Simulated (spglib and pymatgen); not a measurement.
Simulated powder pattern, Co Kα, λ = 1.79026 Å (kinematic, ideal powder, no thermal factors, no anomalous dispersion; the 14 strongest lines at most, above 1 %, up to 2θ = 90°):

```
2θ (°)  I/Imax (%)
------  ----------
20.04           41
30.82           15
30.83          100
33.00           13
37.05           18
42.48          8.1
50.45           26
53.40          8.9
57.58           13
62.94           22
64.22           11
81.20          7.0
82.39           13
87.07          7.2
```

Problem. Pick the candidate that matches the pattern.
(A) K2TcBr6, Fm-3m (No. 225), a = b = c = 10.4263 Å, α = β = γ = 90.00°
(B) KHO, Cmc2₁ (No. 36), a = 3.9181 Å, b = 10.3626 Å, c = 3.9730 Å, α = β = γ = 90.00°
(C) KTcO4, I4₁/a, origin choice 1 (No. 88), a = b = 5.6346 Å, c = 12.6086 Å, α = β = γ = 90.00°
(D) K2TcCl6, Fm-3m (No. 225), a = b = c = 9.8255 Å, α = β = γ = 90.00°

Solution. C, KTcO4, I4₁/a, origin choice 1 (No. 88), a = b = 5.6346 Å, c = 12.6086 Å, α = β = γ = 90.00°

Other candidates: K2TcCl6, DFT-relaxed, Materials Project mp-27632; K2TcBr6, DFT-relaxed, Materials Project mp-1206472; KHO, DFT-relaxed, Materials Project mp-626785.

Coordinates from mp-7621 of the Materials Project (computed, not measured). Worked out with spglib and pymatgen to 0.01 Å.
